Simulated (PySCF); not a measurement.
Gas-phase reaction: 2 GeF2 + H2 + 2 F → 2 GeHF3

Computed with PySCF and rigid-rotor harmonic-oscillator thermochemistry at 1 bar. † marks an energy on the PBE0/def2-TZVP geometry and frequencies; other levels use their own. 6-31G* has spherical d functions here. Open shells (unrestricted): F (multiplicity 2, electronic degeneracy 6); the rest are closed-shell singlets. Spin-orbit splitting is ignored; it lowers the true energy and changes the entropy of F. B3LYP is the form with VWN-RPA correlation. Ge: all electrons, no relativistic terms. GeHF3: computed as isolated molecules; such fragments, hydroxides, amides, oligomers or adducts are transient or little studied in the gas. The harmonic model lacks anharmonicity and excited electronic states, which grow with temperature; levels with a mode under 35 cm⁻¹ are left out.

ΔH° and ΔS° at 298 K: B3LYP/6-31G* -823 kJ, -404 J/K; B3LYP/def2-TZVP† -826 kJ, -404 J/K; BLYP/def2-TZVP† -801 kJ, -404 J/K.

**Question.** With the heat capacities included, give log10 K (1 bar) at 500, 1600, 1800, 2000, 2500 K from B3LYP/6-31G*, B3LYP/def2-TZVP†, BLYP/def2-TZVP†.

**Answer.** 
| T (K) | B3LYP/6-31G* | B3LYP/def2-TZVP† | BLYP/def2-TZVP† |
|---|---|---|---|
| 500 | 64.8 | 65.1 | 62.4 |
| 1600 | 5.7 | 5.8 | 4.9 |
| 1800 | 2.7 | 2.8 | 2.1 |
| 2000 | 0.4 | 0.5 | -0.2 |
| 2500 | -3.8 | -3.7 | -4.2 |
